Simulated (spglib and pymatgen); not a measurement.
Dy6GaCo2 in Immm

Space group Immm (No. 71); a = 9.2750 Å, b = 9.5443 Å, c = 9.9306 Å, α = β = γ = 90.00°

| atom | site | symmetry | x | y | z |
|---|---|---|---|---|---|
| Dy | 8l | m.. | 0.0000 | 0.3002 | 0.2672 |
| Dy | 8m | .m. | 0.1928 | 0.0000 | 0.3215 |
| Dy | 8n | ..m | 0.2175 | 0.1830 | 0.0000 |
| Ga | 2b | mmm | 0.5000 | 0.0000 | 0.0000 |
| Ga | 2d | mmm | 0.0000 | 0.5000 | 0.0000 |
| Co | 4h | m2m | 0.0000 | 0.1353 | 0.5000 |
| Co | 4i | mm2 | 0.0000 | 0.0000 | 0.1130 |

Problem. List all atoms of the conventional cell.

Solution. 36 atoms, in fractional coordinates:

```
atom       x       y       z
----  ------  ------  ------
Dy    0.0000  0.3002  0.2672
Dy    0.0000  0.3002  0.7328
Dy    0.0000  0.6998  0.2672
Dy    0.0000  0.6998  0.7328
Dy    0.5000  0.1998  0.2328
Dy    0.5000  0.1998  0.7672
Dy    0.5000  0.8002  0.2328
Dy    0.5000  0.8002  0.7672
Dy    0.1928  0.0000  0.3215
Dy    0.1928  0.0000  0.6785
Dy    0.3072  0.5000  0.1785
Dy    0.3072  0.5000  0.8215
Dy    0.6928  0.5000  0.1785
Dy    0.6928  0.5000  0.8215
Dy    0.8072  0.0000  0.3215
Dy    0.8072  0.0000  0.6785
Dy    0.2175  0.1830  0.0000
Dy    0.2175  0.8170  0.0000
Dy    0.2825  0.3170  0.5000
Dy    0.2825  0.6830  0.5000
Dy    0.7175  0.3170  0.5000
Dy    0.7175  0.6830  0.5000
Dy    0.7825  0.1830  0.0000
Dy    0.7825  0.8170  0.0000
Ga    0.0000  0.5000  0.5000
Ga    0.5000  0.0000  0.0000
Ga    0.0000  0.5000  0.0000
Ga    0.5000  0.0000  0.5000
Co    0.0000  0.1353  0.5000
Co    0.0000  0.8647  0.5000
Co    0.5000  0.3647  0.0000
Co    0.5000  0.6353  0.0000
Co    0.0000  0.0000  0.1130
Co    0.0000  0.0000  0.8870
Co    0.5000  0.5000  0.3870
Co    0.5000  0.5000  0.6130
```

Coordinates from mp-1106164 of the Materials Project (computed, not measured). (spglib and pymatgen; tolerance 0.01 Å.)
